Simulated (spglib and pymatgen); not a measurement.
**TaTe₅Pt in Cmcm**

Space group Cmcm (No. 63); a = 3.772 Å, b = 14.084 Å, c = 15.548 Å, α = β = γ = 90.00°

```tsv
atom	site	symmetry	x	y	z
Ta	4c	m2m	0.0000	0.5076	0.2500
Te	4c	m2m	0.0000	0.1593	0.2500
Te	8f	m..	0.0000	0.6032	0.0810
Te	8f	m..	0.0000	0.0982	0.6476
Pt	4a	2/m..	0.0000	0.0000	0.0000
```

Task: How many optical modes are there at Γ, of which symmetry, and which show in IR and Raman spectra?

Result: Point group mmm, 14 atoms in the primitive cell, 42 modes. Γ = 6Ag + 4B1g + 2B2g + 6B3g + 3Au + 8B1u + 8B2u + 5B3u. Acoustic: B1u + B2u + B3u. IR active: 7B1u + 7B2u + 4B3u. Raman active: 6Ag + 4B1g + 2B2g + 6B3g. Silent: 3Au. (Labels as in phonopy's character tables, standard setting.)

Structure: Materials Project mp-14815, relaxed with DFT. By spglib and pymatgen, symprec 0.01 Å.
